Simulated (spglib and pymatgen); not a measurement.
```cif
data_CaEuS2
_chemical_formula_sum 'Ca1 Eu1 S2'
_space_group_name_H-M_alt 'P4/mmm'
_space_group_IT_number 123
_space_group_name_Hall '-P 4 2'
_cell_length_a 4.10395
_cell_length_b 4.10395
_cell_length_c 5.81582
_cell_angle_alpha 90.000
_cell_angle_beta 90.000
_cell_angle_gamma 90.000
loop_
_atom_site_label
_atom_site_type_symbol
_atom_site_symmetry_multiplicity
_atom_site_Wyckoff_symbol
_atom_site_fract_x
_atom_site_fract_y
_atom_site_fract_z
_atom_site_occupancy
Ca1 Ca 1 a 0.00000 0.00000 0.00000 1
Eu1 Eu 1 d 0.50000 0.50000 0.50000 1
S1 S 1 b 0.00000 0.00000 0.50000 1
S2 S 1 c 0.50000 0.50000 0.00000 1
```

### Question
List the strongest reflections for Cu Kα radiation (λ = 1.54184 Å).

### Answer
Simulated powder pattern, Cu Kα, λ = 1.54184 Å (kinematic, ideal powder, no thermal factors, no anomalous dispersion; the 30 strongest lines at most, above 1 %, up to 2θ = 90°):

| 2θ (°) | d (Å) | I/Imax (%) | hkl |
|---|---|---|---|
| 15.23 | 5.816 | 44 | (001) |
| 21.65 | 4.104 | 40 | (100) |
| 26.58 | 3.353 | 67 | (101) |
| 30.75 | 2.908 | 50 | (002) |
| 30.81 | 2.902 | 100 | (110) |
| 34.54 | 2.597 | 26 | (111) |
| 37.92 | 2.373 | 20 | (102) |
| 44.09 | 2.054 | 72 | (112) |
| 44.13 | 2.052 | 36 | (200) |
| 46.96 | 1.935 | 11 | (201) |
| 49.67 | 1.835 | 9.7 | (210) |
| 52.18 | 1.753 | 11 | (103) |
| 52.27 | 1.750 | 23 | (211) |
| 54.75 | 1.677 | 37 | (202) |
| 57.14 | 1.612 | 6.4 | (113) |
| 59.56 | 1.552 | 11 | (212) |
| 64.04 | 1.454 | 5.6 | (004) |
| 64.19 | 1.451 | 11 | (220) |
| 66.33 | 1.409 | 4.2 | (203) |
| 66.41 | 1.408 | 4.2 | (221) |
| 70.68 | 1.333 | 8.9 | (213) |
| 70.75 | 1.332 | 4.4 | (301) |
| 72.75 | 1.300 | 15 | (114) |
| 72.85 | 1.298 | 15 | (222) |
| 72.89 | 1.298 | 15 | (310) |
| 74.98 | 1.267 | 5.9 | (311) |
| 81.06 | 1.186 | 12 | (204) |
| 81.16 | 1.185 | 23 | (312) |
| 85.13 | 1.140 | 4.4 | (214) |
| 87.28 | 1.117 | 5.1 | (321) |

The structure is the DFT-relaxed one (GGA, GGA+U or r2SCAN) of Materials Project entry mp-1227176. Analysis: spglib and pymatgen, 0.01 Å.
